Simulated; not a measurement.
Checking a run of the unnamed code on HfO2 (Pca2_1, 12 atoms in the cell). The aim is a self-consistent single point with DFT, PBE, plane waves, PAW files.

Cell that was meant: a = 5.3579 Å, b = 5.1623 Å, c = 5.1715 Å, α = 90.00°, β = 90.00°, γ = 90.00°.

Part of the input:

Input for the unnamed code:
```yaml
  pseudopotentials: { paw: { folder: ./paw }, kind: paw }
scf:
  occupations: { method: fermi_dirac, width: 0.1 }
  convergence: { dr2_threshold: 1.0e+00 eV }
output:
  forces: true
  eigenvalues: true
```

The program printed (abridged):

```
WARN basis.ecutwfc = 420 eV, the default
   [... lines left out ...]
Symmetry: 4 space group operations
Space group: Pca21 (ITA 29), of the structure as read, at distance tolerance 5.2e-5 Å
k-points: 8 of 27 (time reversal used)
Initial density: superposition of atomic densities (chi_scale 0.1, normalization cell, long waves kept (reshape's long-wave potential 0.01 eV rms))
Initial wavefunctions: pseudopotential atomic-orbital guess
Eigensolver: davidson
Functional: x = pbe(κ = 0.804, μ = 0.2195149727645171), c = pbe(β = 0.06672455060314922)
SCF iter   1: F=—  HF=-67451.716180 eV  |F-HF|=—  |Δ(HF+E_count)|=         —  Δρ=8.59e-2  dr2=7.87e0  ethr=3.10e-3  ⟨swp⟩=5.1  Hψ=2268  notcnv=0
all-band conjugate gradients solve this SCF's bands
preconditioner: auto → Resta (q_TF=auto, 2.756 Å⁻¹)
SCF iter   2: F=—  HF=-67450.044262 eV  |F-HF|=—  |Δ(HF+E_count)|=    1.67e0  Δρ=4.04e-2  dr2=1.95e0  ethr=3.10e-3  ⟨swp⟩=2.2  Hψ=1511  notcnv=0  defer=40
   [... lines left out ...]
WARN: F and its Harris–Foulkes estimate disagree by 3.74e-1 eV at the final density (on a DFT+U run the figure also counts the on-site term, by absolute value) …
solved again in the potential of the output density, both published band edges move by more than their bars of 0.0100 and 0.0100 eV — the edges read 12.584 and …
SCF 1 converged in 3 iterations: F = -67449.264347 eV  dr2 = 5.31e-1
the forces of this run sum to 9.954e-2 eV/Å along one axis, over √12 times 1.000e-2 eV/Å (the walk's relax.f_tol, or that key's default on a run that moves no …
Stability not checked: this state was not tested for a lower state beside it, because too few of the mixer's solves of this state at the end of the SCF gave a …
Free energy (F): -67449.264347 eV
Internal energy: -67449.264347 eV  (E = F + TS)
E sigma→0 (E₀):  -67449.264347 eV
Fermi energy:    14.495970 eV
--- Forces (eV/Å), atoms counted from 1 ---
   [... lines left out ...]
  atom  12  O      0.11626293    -0.15790128     0.02581362
--- Stress (GPa, compression-positive) ---
       -8.629883       0.000000       0.000000
        0.000000     -10.802230       0.000000
        0.000000       0.000000      -8.581362
  P = ⅓ Tr σ = -9.3378 GPa (-93.378 kbar)
  The stress holds the Pulay correction. Without it, at fixed plane waves, as pw.x and ABINIT print it: P = -9.7944 GPa
```

Is this run sound? If not, what is wrong?

The run is not sound. The fault is a convergence threshold that is too loose. A loop that stops early leaves an energy error of second order in the density error, but errors of first order in forces and stress. To fix it, tighten the threshold. The run converged in 3 iterations without an error; against the sound input the free energy goes up by 25.6 meV/atom, the pressure goes from -9.67 to -9.34 GPa, the largest force goes from 0.414 to 0.486 eV/Å and the gap on the mesh goes from 4.223 to 3.960 eV.

An input that runs soundly differs in these lines (not the only fix; some lines may just follow from the change or write a value another way):
```diff
-  convergence: { dr2_threshold: 1.0e+00 eV }
```

With that input, the run converged in 11 iterations: free energy E − TS (on the zero of these files) -67449.5715 eV; top of the valence band (on the code's own zero) 12.62 eV; gap on the k-point mesh 4.22 eV; pressure -9.67 GPa; largest force (vector length) 0.414 eV/Å (DFT, PBE, plane waves, PAW files).

On the sound input: the starting cell was generated: these elements placed on a structure prototype, without a prior relaxation; it need not be a known phase or ordering of this composition. Its lattice was rescaled by a random factor within 2.5 % of one. Spin-orbit coupling is off. With a pressure of about -10 GPa the cell is away from its equilibrium volume at this level. The unnamed code's pressure includes its estimate of the finite-basis (Pulay) stress.
